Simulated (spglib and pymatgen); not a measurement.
**Tb(GeIr)$_{2}$ in P4/nmm**

Space group P4/nmm, origin choice 1 (No. 129); a = b = 4.209 Å, c = 10.035 Å, α = β = γ = 90.00°

```csv
atom,site,symmetry,x,y,z
Tb,2c,4mm,0.0000,0.5000,0.2544
Ge,2b,-4m2,0.5000,0.5000,0.5000
Ge,2c,4mm,0.5000,0.0000,0.1321
Ir,2a,-4m2,0.0000,0.0000,0.0000
Ir,2c,4mm,0.5000,0.0000,0.3710
```

The cell is strained by -3 % along [100]; perpendicular directions and fractional coordinates are kept.

Question: What space group results, and how do the sites split?

Answer: Orthorhombic, point group mmm (order 8, from 16), Pearson symbol oP10. (No energy is implied.) Sites in one of the equivalent settings:

Space group Pmmn, origin choice 1 (No. 59); a = 4.083 Å, b = 4.209 Å, c = 10.035 Å, α = 90.00°, β = 90.00°, γ = 90.00°

```csv
atom,site,symmetry,x,y,z
Tb,2b,mm2,0.0000,0.5000,0.2544
Ge,2a,mm2,0.5000,0.5000,0.5000
Ge,2b,mm2,0.5000,0.0000,0.1322
Ir,2a,mm2,0.0000,0.0000,0.0000
Ir,2b,mm2,0.5000,0.0000,0.3710
```

Coordinates from mp-1080531 of the Materials Project (computed, not measured). By spglib and pymatgen, symprec 0.01 Å.
